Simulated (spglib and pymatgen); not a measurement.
```cif
data_Mo2O16V4
_chemical_formula_sum 'V4 Mo2 O16'
_space_group_name_H-M_alt 'Cm'
_space_group_IT_number 8
_space_group_name_Hall 'C -2y'
_cell_length_a 18.96039
_cell_length_b 3.64730
_cell_length_c 4.15983
_cell_angle_alpha 90.000
_cell_angle_beta 90.168
_cell_angle_gamma 90.000
loop_
_atom_site_label
_atom_site_type_symbol
_atom_site_symmetry_multiplicity
_atom_site_Wyckoff_symbol
_atom_site_fract_x
_atom_site_fract_y
_atom_site_fract_z
_atom_site_occupancy
V1 V 2 a 0.33700 0.50000 0.89100 1
V2 V 2 a 0.21540 0.00000 0.10040 1
Mo1 Mo 2 a 0.02670 0.00000 0.90610 1
O1 O 2 a 0.31720 0.00000 0.98930 1
O2 O 2 a 0.23460 0.50000 0.00390 1
O3 O 2 a 0.33750 0.50000 0.50630 1
O4 O 2 a 0.21350 0.00000 0.48490 1
O5 O 2 a 0.42790 0.50000 0.98730 1
O6 O 2 a 0.12450 0.00000 0.99300 1
O7 O 2 a 0.02660 0.00000 0.50010 1
O8 O 2 a 0.02590 0.50000 0.00270 1
```

Task: List the strongest reflections for Fe Kα radiation (λ = 1.93735 Å).

Result: Simulated powder pattern, Fe Kα, λ = 1.93735 Å (kinematic, ideal powder, no thermal factors, no anomalous dispersion; the 30 strongest lines at most, above 1 %, up to 2θ = 90°):

```json
[
 {"2θ (°)": "23.58", "d (Å)": "4.740", "I/Imax (%)": "54", "hkl": "(400)"},
 {"2θ (°)": "26.93", "d (Å)": "4.160", "I/Imax (%)": "100", "hkl": "(001)"},
 {"2θ (°)": "29.43", "d (Å)": "3.813", "I/Imax (%)": "16", "hkl": "(-2 0 1)"},
 {"2θ (°)": "29.50", "d (Å)": "3.805", "I/Imax (%)": "5.5", "hkl": "(201)"},
 {"2θ (°)": "31.38", "d (Å)": "3.582", "I/Imax (%)": "91", "hkl": "(110)"},
 {"2θ (°)": "35.70", "d (Å)": "3.160", "I/Imax (%)": "43", "hkl": "(600)"},
 {"2θ (°)": "36.15", "d (Å)": "3.122", "I/Imax (%)": "25", "hkl": "(401)"},
 {"2θ (°)": "41.81", "d (Å)": "2.715", "I/Imax (%)": "34", "hkl": "(-1 1 1)"},
 {"2θ (°)": "41.83", "d (Å)": "2.713", "I/Imax (%)": "5.3", "hkl": "(111)"},
 {"2θ (°)": "43.25", "d (Å)": "2.629", "I/Imax (%)": "33", "hkl": "(510)"},
 {"2θ (°)": "45.21", "d (Å)": "2.520", "I/Imax (%)": "12", "hkl": "(-6 0 1)"},
 {"2θ (°)": "45.33", "d (Å)": "2.514", "I/Imax (%)": "5.8", "hkl": "(311)"},
 {"2θ (°)": "55.51", "d (Å)": "2.080", "I/Imax (%)": "14", "hkl": "(002)"},
 {"2θ (°)": "60.29", "d (Å)": "1.929", "I/Imax (%)": "6.6", "hkl": "(-7 1 1)"},
 {"2θ (°)": "61.21", "d (Å)": "1.903", "I/Imax (%)": "7.8", "hkl": "(402)"},
 {"2θ (°)": "61.45", "d (Å)": "1.896", "I/Imax (%)": "19", "hkl": "(10 0 0)"},
 {"2θ (°)": "64.17", "d (Å)": "1.824", "I/Imax (%)": "21", "hkl": "(020)"},
 {"2θ (°)": "65.15", "d (Å)": "1.799", "I/Imax (%)": "14", "hkl": "(-1 1 2)"},
 {"2θ (°)": "67.67", "d (Å)": "1.740", "I/Imax (%)": "5.4", "hkl": "(-6 0 2)"},
 {"2θ (°)": "68.40", "d (Å)": "1.723", "I/Imax (%)": "8.5", "hkl": "(10 0 1)"},
 {"2θ (°)": "69.38", "d (Å)": "1.702", "I/Imax (%)": "5.1", "hkl": "(420)"},
 {"2θ (°)": "70.90", "d (Å)": "1.670", "I/Imax (%)": "12", "hkl": "(021)"},
 {"2θ (°)": "75.65", "d (Å)": "1.580", "I/Imax (%)": "9.0", "hkl": "(620)"},
 {"2θ (°)": "75.93", "d (Å)": "1.575", "I/Imax (%)": "5.8", "hkl": "(421)"},
 {"2θ (°)": "76.86", "d (Å)": "1.558", "I/Imax (%)": "14", "hkl": "(11 1 0)"},
 {"2θ (°)": "80.14", "d (Å)": "1.505", "I/Imax (%)": "4.7", "hkl": "(-7 1 2)"},
 {"2θ (°)": "81.94", "d (Å)": "1.477", "I/Imax (%)": "4.7", "hkl": "(-6 2 1)"},
 {"2θ (°)": "83.09", "d (Å)": "1.461", "I/Imax (%)": "5.8", "hkl": "(-11 1 1)"},
 {"2θ (°)": "87.63", "d (Å)": "1.399", "I/Imax (%)": "4.9", "hkl": "(10 0 2)"},
 {"2θ (°)": "89.89", "d (Å)": "1.371", "I/Imax (%)": "6.5", "hkl": "(022)"}
]
```

Coordinates from mp-1216790 of the Materials Project (computed, not measured). By spglib and pymatgen, symprec 0.01 Å.
